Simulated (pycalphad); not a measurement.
## Effect of Sn content in Al-Zn-Sn

CALPHAD calculation (pycalphad, COST 507 light-alloy database (1999)), 1 atm. The database dates from 1999; later assessments differ in places, in temperatures and in the compounds included. Amounts are mole fractions of atoms.

```tsv
alloy	liquidus (°C)	first solid	solidus (°C)	phases at 347 °C
Al-0.5193Zn-2.957Sn (wt.%)	655	fcc	228	fcc 0.99, liquid 0.01
Al-0.5078Zn-5.742Sn (wt.%)	651	fcc	228	fcc 0.99, liquid 0.01
Al-0.4969Zn-8.407Sn (wt.%)	647	fcc	228	fcc 0.98, liquid 0.02
Al-0.4482Zn-20.27Sn (wt.%)	630	fcc	228	fcc 0.94, liquid 0.06
```
